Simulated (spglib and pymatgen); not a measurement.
```
CELL_PARAMETERS angstrom
      4.70964     0.00000     0.00000
     -2.35482     4.07867     0.00000
      0.00000     0.00000     7.50094
ATOMIC_POSITIONS crystal
  Si 0.00000 0.00000 0.50000
  Si 0.00000 0.00000 0.00000
  Ni 0.16920 0.33840 0.25000
  Ni 0.83080 0.66160 0.75000
  Ni 0.83080 0.16920 0.75000
  Ni 0.16920 0.83080 0.25000
  Ni 0.66160 0.83080 0.25000
  Ni 0.33840 0.16920 0.75000
  W  0.66667 0.33333 0.43582
  W  0.33333 0.66667 0.56418
  W  0.33333 0.66667 0.93582
  W  0.66667 0.33333 0.06418
```

Question: What is the symmetry of this crystal? Give space group, standard cell and sites.

Answer: Hexagonal, point group 6/mmm, Pearson symbol hP12; the primitive cell holds 12 atoms. Sites, in one of the equivalent choices of origin:

Space group P6₃/mmc (No. 194); a = 4.7096 Å, b = 4.7096 Å, c = 7.5009 Å, α = 90.00°, β = 90.00°, γ = 120.00°

```json
[
 {"atom": "Si", "site": "2a", "symmetry": "-3m.", "x": "0.0000", "y": "0.0000", "z": "0.0000"},
 {"atom": "Ni", "site": "6h", "symmetry": "mm2", "x": "0.1692", "y": "0.3384", "z": "0.2500"},
 {"atom": "W", "site": "4f", "symmetry": "3m.", "x": "0.6667", "y": "0.3333", "z": "0.0642"}
]
```

The structure is the DFT-relaxed one (GGA, GGA+U or r2SCAN) of Materials Project entry mp-1219226. Worked out with spglib and pymatgen to 0.01 Å.
